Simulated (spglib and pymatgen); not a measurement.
Simulated powder pattern, Fe Kα, λ = 1.93735 Å (kinematic, ideal powder, no thermal factors, no anomalous dispersion; the 14 strongest lines at most, above 1 %, up to 2θ = 90°):

```csv
2θ (°),I/Imax (%)
26.58,32
36.71,12
38.10,59
45.89,87
53.94,100
54.75,24
54.87,62
67.74,16
67.84,22
75.32,15
78.06,14
81.50,3.5
84.20,3.3
87.22,4.6
```

### Question
Pick the candidate that matches the pattern.
A) TiB2Mo, Amm2 (No. 38), a = 3.0764 Å, b = 3.1710 Å, c = 8.4263 Å, α = β = γ = 90.00°
B) DyB3Mo, P2₁/m (No. 11), a = 5.4309 Å, b = 3.1593 Å, c = 6.8403 Å, α = γ = 90.00°, β = 102.16°
C) Co(BMo)2, Immm (No. 71), a = 3.1549 Å, b = 4.5429 Å, c = 7.0799 Å, α = β = γ = 90.00°
D) TaB2Mo, Amm2 (No. 38), a = 3.1221 Å, b = 3.2232 Å, c = 8.5689 Å, α = β = γ = 90.00°

### Answer
A, TiB2Mo, Amm2 (No. 38), a = 3.0764 Å, b = 3.1710 Å, c = 8.4263 Å, α = β = γ = 90.00°

Other candidates: Co(BMo)2, DFT-relaxed, Materials Project mp-1069105; DyB3Mo, DFT-relaxed, Materials Project mp-1206856; TaB2Mo, DFT-relaxed, Materials Project mp-1217965.

The structure is the DFT-relaxed one (GGA, GGA+U or r2SCAN) of Materials Project entry mp-1217028. (spglib and pymatgen; tolerance 0.01 Å.)
